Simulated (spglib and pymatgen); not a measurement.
Space group Pm-3m (No. 221); a = b = c = 4.7633 Å, α = β = γ = 90.00°

```json
[
 {"atom": "Cs", "site": "1a", "symmetry": "m-3m", "x": "0.0000", "y": "0.0000", "z": "0.0000"},
 {"atom": "Sr", "site": "1b", "symmetry": "m-3m", "x": "0.5000", "y": "0.5000", "z": "0.5000"},
 {"atom": "F", "site": "3c", "symmetry": "4/mm.m", "x": "0.0000", "y": "0.5000", "z": "0.5000"}
]
```

Q: Decompose the zone-centre vibrations into irreducible representations and say which are IR or Raman active.

A: Point group m-3m, 5 atoms in the primitive cell, 15 modes. Γ = 4T1u + T2u. Acoustic: T1u. IR active: 3T1u. Raman active: none. Silent: T2u. (Labels as in phonopy's character tables, standard setting.)

Coordinates from mp-8397 of the Materials Project (computed, not measured). Worked out with spglib and pymatgen to 0.01 Å.
